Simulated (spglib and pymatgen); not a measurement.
MnZn: cubic, a = 2.9992 Å, b = 2.9992 Å, c = 2.9992 Å, α = 90.00°, β = 90.00°, γ = 90.00°.

Problem. Give the spacings of the planes (2 -1 0) and (3 2 -1) and the angle between them.

Solution. d(2 -1 0) = 1.341 Å, d(3 2 -1) = 0.802 Å, angle between normals 61.4°; both lie in the zone [127].

Problem. Give the spacings of the planes (3 -1 1) and (3 -2 0) and the angle between them.

Solution. d(3 -1 1) = 0.904 Å, d(3 -2 0) = 0.832 Å, angle between normals 23.1°; both lie in the zone [2 3 -3].

Problem. Compute d for (120) and (101) and their interplanar angle.

Solution. d(120) = 1.341 Å, d(101) = 2.121 Å, angle between normals 71.6°; both lie in the zone [2 -1 -2].

Coordinates from mp-11503 of the Materials Project (computed, not measured). Worked out with spglib and pymatgen to 0.01 Å.
